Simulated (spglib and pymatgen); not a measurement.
## KBi(PSe$_{3}$)$_{2}$ structure problem

Space group P2₁ (No. 4); a = 7.011 Å, b = 7.827 Å, c = 10.243 Å, α = 90.00°, β = 91.51°, γ = 90.00°

```
atom  site  symmetry       x       y       z
----  ----  --------  ------  ------  ------
K       2a         1  0.3015  0.4599  0.4998
Bi      2a         1  0.2025  0.2041  0.0153
P       2a         1  0.3075  0.7547  0.1759
P       2a         1  0.2035  0.9696  0.3006
Se      2a         1  0.6509  0.3716  0.0202
Se      2a         1  0.1712  0.8805  0.4948
Se      2a         1  0.0795  0.5602  0.1762
Se      2a         1  0.4153  0.1697  0.2720
Se      2a         1  0.4265  0.1601  0.7396
Se      2a         1  0.9430  0.0560  0.1917
```

Which lines does a powder of this crystal give with Cu Kα radiation (λ = 1.54184 Å)?

Simulated powder pattern, Cu Kα, λ = 1.54184 Å (kinematic, ideal powder, no thermal factors, no anomalous dispersion; the 30 strongest lines at most, above 1 %, up to 2θ = 90°):

```tsv
2θ (°)	d (Å)	I/Imax (%)	hkl
8.64	10.239	100	(001)
15.13	5.856	13	(-1 0 1)
16.98	5.221	28	(110)
18.93	4.689	16	(-1 1 1)
19.23	4.615	25	(111)
22.72	3.913	9.5	(020)
24.35	3.656	28	(021)
27.41	3.254	11	(-1 2 1)
27.63	3.229	7.7	(121)
28.71	3.109	27	(022)
29.05	3.074	18	(-2 1 1)
29.46	3.032	22	(211)
30.53	2.928	16	(-2 0 2)
31.02	2.883	24	(-1 1 3)
31.29	2.859	23	(-1 2 2)
31.31	2.857	22	(202)
31.60	2.831	19	(113)
32.65	2.742	21	(-2 1 2)
33.39	2.684	17	(212)
34.35	2.611	8.2	(220)
34.88	2.572	16	(023)
35.06	2.560	23	(004)
35.31	2.542	15	(-2 2 1)
35.66	2.518	8.0	(221)
36.76	2.445	29	(130)
38.09	2.362	8.7	(-2 1 3)
41.06	2.198	14	(132)+(-3 1 1)
51.96	1.760	8.7	(134)
53.60	1.710	13	(410)
56.15	1.638	8.1	(332)
```

Coordinates from mp-568802 of the Materials Project (computed, not measured). Worked out with spglib and pymatgen to 0.01 Å.
